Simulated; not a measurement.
# CaCu3 (built on the sites of a database entry of MgAg3): following an unstable mode, part 3 of 3

Aim: this structure of CaCu3 (built on the sites of a database entry of MgAg3) is to be tested for unstable modes, and one is followed downhill.

DFT PBEsol, scalar-relativistic, plane waves, PAW.

So far. Step 5 (Energy along the mode, all amplitudes (two of the runs …): The lowest of the steps tried is the last one, at 0.6 Å, 36.6 meV/atom below the parent; the bottom of the well need not coincide with a step. Step 7 (The new phase in its own primitive cell): The largest force component left is 0.13 meV/Å and the pressure is -0.001 GPa, within the tolerances set. The cell now holds 17.38 Å³/atom. The relaxed cell has a = 5.400, c = 9.534 Å (conventional setting).

The structure was built from a prototype and need not be the compound's stable phase.

### Step 8. Modes of the new phase, k-mesh 8×8×8

A relaxed structure may still be a saddle point, so its zone-centre modes are computed. No field response is asked, since the mesh shows no gap.

Contents of input.yaml:

```yaml
crystal:
  lattice:
    - [-2.7001428001, 2.7001428001, 4.7672189292]
    - [2.7001428001, -2.7001428001, 4.7672189292]
    - [2.7001428001, 2.7001428001, -4.7672189292]
  atoms:
    - { symbol: Ca, position: [0.75, 0.25, 0.5] }
    - { symbol: Ca, position: [0.25, 0.75, 0.5] }
    - { symbol: Cu, position: [0.2219107728, 0.2219107728, 0.4438215455] }
    - { symbol: Cu, position: [0.7780892272, 0.7780892272, 0.5561784545] }
    - { symbol: Cu, position: [0.6237079476, 0.6237079476, 0.0] }
    - { symbol: Cu, position: [0.3762920524, 0.3762920524, 0.0] }
    - { symbol: Cu, position: [0.7780892272, 0.2219107728, 0.0] }
    - { symbol: Cu, position: [0.2219107728, 0.7780892272, 0.0] }
kpoints:
  mp_grid: { grid: [8, 8, 8] }
hamiltonian:
  xc: pbesol
scf:
  occupations: { method: methfessel_paxton, width: 0.15 }
output:
  eigenvalues: true
phonons:
  method: dfpt
```

Started as:

```console
$ dft run input.yaml --threads 8 --pin off --max-ram 14336MiB --backend cpu --events-out ev --progress --plain --runs-dir out
```

Numbers of over 12 decimals in the logs are rounded to 6 here.

The log of the run:

```text
Engine: dft, aarch64-unknown-linux-gnu
Pseudopotentials: kind: paw
Pseudopotential: Ca, paw, valence charge 10, recommended cutoff 420 eV (normal), Ca.paw
Pseudopotential: Cu, paw, valence charge 19, recommended cutoff 420 eV (normal), Cu.paw
Functional definition: PBEsol
  exchange = pbesol_x
  correlation = pbesol_c
Crystal: 8 atoms, lattice volume = 139.027 Å³
Basis set: ecut = 420 eV, 2735 PW (Γ), exchange–correlation on 90×90×90 points (8 copies of the dense FFT grid, shifted against one another)
Bands: 81, of which v1, the nominal top of the filled ones, is band 67 counted from 1 (66 counted from 0)
Symmetry: 16 space group operations
k-points: 260 of 512 (irreducible under 1 space group operation, time reversal used)
Non-local potential: Ca, projectors of the file, l = 0: 3, l = 1: 2, l = 2: 2
Non-local potential: Cu, projectors of the file, l = 0: 3, l = 1: 2, l = 2: 3, l = 3: 1
PAW form: soft (Blöchl's): semilocal exchange-correlation on the pseudo side does not see the compensation charge
PAW frozen core: Ca, regenerated for the run's functional, and the local potential with it (the file was generated under x = pbe(κ = 0.804, μ = 0.219515), c = pbe(β = 0.066725))
PAW frozen core: Cu, regenerated for the run's functional, and the local potential with it (the file was generated under x = pbe(κ = 0.804, μ = 0.219515), c = pbe(β = 0.066725))
PAW one-centre angular grid: Ca, 110 points (default); XC on 64 Gauss nodes
PAW one-centre angular grid: Cu, 590 points (default); XC on 64 Gauss nodes
Initial density: superposition of atomic densities (neutral atoms: chi_scale 0, normalization atom), corrected by the library's trained network
Initial wavefunctions: pseudopotential atomic-orbital guess
Functional: x = pbesol(κ = 0.804, μ = 0.123457), c = pbesol(β = 0.046)
SCF iter   1: F=—  HF=-43119.146549 eV  |F-HF|=—  |Δ(HF+E_count)|=         —  Δρ=1.46e-2  dr2=1.66e-1  ethr=1.77e-3  ⟨swp⟩=7.8  Hψ=88280  notcnv=0  defer=66
preconditioner: auto → Kerker (q_TF=auto, 2.712 Å⁻¹)  [metal: Δε(μ)=0.041 eV  Ē_g=8.925 eV  σ=0.150 eV  W_gap=0.23  n_scr=60 (ndim 8)  ℏωp=28.5 eV  f_vac=0.000  D(μ)=3.10/eV (n_scr^D=14)]
SCF iter   2: F=—  HF=-43119.109312 eV  |F-HF|=—  |Δ(HF+E_count)|=   3.72e-2  S|Δr|=    0.00e0  Δρ=2.55e-3  dr2=7.99e-3  ethr=1.24e-4  ⟨swp⟩=2.0  Hψ=34001  notcnv=0  defer=78
SCF iter   3: F=—  HF=-43119.107197 eV  |F-HF|=—  |Δ(HF+E_count)|=   2.12e-3  S|Δr|=    0.00e0  Δρ=1.78e-3  dr2=4.04e-3  ethr=5.97e-6  ⟨swp⟩=2.0  Hψ=20086  notcnv=0  defer=78
SCF iter   4: F=—  HF=-43119.106031 eV  |F-HF|=—  |Δ(HF+E_count)|=   1.17e-3  S|Δr|=    0.00e0  Δρ=3.78e-4  dr2=1.94e-4  ethr=3.02e-6  ⟨swp⟩=2.0  Hψ=28250  notcnv=0  defer=78
SCF iter   5: F=—  HF=-43119.106091 eV  |F-HF|=—  |Δ(HF+E_count)|=   6.00e-5  S|Δr|=    0.00e0  Δρ=2.97e-4  dr2=1.37e-4  ethr=1.45e-7  ⟨swp⟩=2.0  Hψ=28812  notcnv=0  defer=78
SCF iter   6: F=—  HF=-43119.106076 eV  |F-HF|=—  |Δ(HF+E_count)|=   1.56e-5  S|Δr|=    0.00e0  Δρ=1.54e-4  dr2=2.22e-5  ethr=1.02e-7  ⟨swp⟩=2.0  Hψ=35359  notcnv=0  defer=78
SCF iter   7: F=—  HF=-43119.106076 eV  |F-HF|=—  |Δ(HF+E_count)|=   5.96e-7  S|Δr|=    0.00e0  Δρ=2.71e-5  dr2=2.16e-6  ethr=1.66e-8  ⟨swp⟩=2.0  Hψ=28298  notcnv=0  defer=78
SCF iter   8: F=—  HF=-43119.106289 eV  |F-HF|=—  |Δ(HF+E_count)|=   2.13e-4  S|Δr|=    0.00e0  Δρ=6.90e-6  dr2=1.43e-7  ethr=1.61e-9  ⟨swp⟩=2.0  Hψ=28675  notcnv=0  defer=78
SCF iter   9: F=—  HF=-43119.106289 eV  |F-HF|=—  |Δ(HF+E_count)|=   1.96e-8  S|Δr|=    0.00e0  Δρ=2.51e-6  dr2=1.56e-8  ethr=1.07e-10  ⟨swp⟩=2.1  Hψ=28956  notcnv=0  defer=78
SCF iter  10: F=—  HF=-43119.106289 eV  |F-HF|=—  |Δ(HF+E_count)|=   1.94e-9  S|Δr|=    0.00e0  Δρ=6.66e-7  dr2=1.01e-9  ethr=1.16e-11  ⟨swp⟩=2.0  Hψ=23722  notcnv=0  defer=78
SCF iter  11: F=—  HF=-43119.106289 eV  |F-HF|=—  |Δ(HF+E_count)|=  8.00e-11  S|Δr|=    0.00e0  Δρ=2.26e-7  dr2=5.54e-11  ethr=1.00e-12  ⟨swp⟩=2.1  Hψ=27580  notcnv=0  defer=78
SCF iter  12: F=—  HF=-43119.106289 eV  |F-HF|=—  |Δ(HF+E_count)|=  7.28e-12  S|Δr|=    0.00e0  Δρ=1.86e-7  dr2=3.33e-11  ethr=1.00e-12  ⟨swp⟩=9.7  Hψ=114565  notcnv=0
SCF iter  13: F=-43119.106289 eV  HF=-43119.106289 eV  |F-HF|=1.46e-11  |Δ(HF+E_count)|=    0.00e0  S|Δr|=    0.00e0  Δρ=3.56e-8  dr2=1.33e-12  ethr=1.00e-12  ⟨swp⟩=4.0  Hψ=86720  notcnv=0
SCF 1 converged in 13 iterations: F = -43119.106289 eV  dr2 = 1.33e-12
[...]
DFPT response loops at Γ: preconditioner auto → Kerker (q_TF=auto, 2.712 Å⁻¹) (partly filled bands, converged f_vac=0.000); β = 1.00, the filter's whole step (`scf.mixing.beta` (0.50) is not read by the response loops under this deck's `scf.mixing.preconditioner`; to damp them name `kerker` or `kerker_dos`, under which they read `scf.mixing.beta`, and type it under 1.00, their step now; both keys bind the ground state too); Broyden in place of MSR1
```

The job ended after 14 min (8 threads of Arm Neoverse N1, shared host; peak memory 7.8 GiB).

The run was cut off at the time limit after its SCF cycle had converged; no result of it is taken.

The program's message: “Warning: RAYON”

### Step 9. Outcome

| Item | Value |
| --- | --- |
| unstable mode of the parent | q = (-0.5, -0.5, -0.5), 57i cm⁻¹ |
| depth at the lowest point sampled | 36.6 meV/atom |
| largest atomic shift at that point | 0.6 Å |
| space group reached (within 0.01 Å) | I4/mmm |
| energy gained over the parent (first relaxation, on the mesh of the frozen mode) | 94.5 meV/atom |
| volume per atom, phase reached | 17.4 Å³ |

Along this mode the structure falls into I4/mmm, 94.5 meV/atom below the parent. At the parent's cell the well is 36.64 meV/atom deep on the steps tried, with its lowest point at a shift of 0.6 Å. That is the last step tried, so the steps alone don't bracket the bottom of the well. Relaxing atoms and cell changes the gain by +57.90 meV/atom against the lowest step (energies at zero smearing). Most of the total comes from this relaxation. The modes of the phase reached were not computed on this path. Of the 5 patterns followed to their end from this parent, this one reaches the lowest energy. Another end point lies within 1 meV/atom; how such a difference moves with mesh and cutoff was not tested. Each path keeps the symmetry of its pattern, so a lower phase may lie along a pattern not tried. The q mesh stands for a supercell only 8.0 Å across, so branches between the solved wavevectors are rough. With no gap, or one that is small against the smearing, the frequencies hang on the k mesh and the smearing, most of all near Kohn anomalies. The phonon runs are without spin polarisation, although the cell has an odd electron count. The starting cell was built on a prototype and not taken from a measurement, so the phase need not exist.

[Logs are printed without paths, hosts, clocks, repeated set-up lines and the standing remarks that a program may print on its own settings, such as how far it seeks lower states.]

[Hosts, paths, dates, database ids (printed as entryN), source tags and the programs' standing remarks are cut or masked in the printed files.]
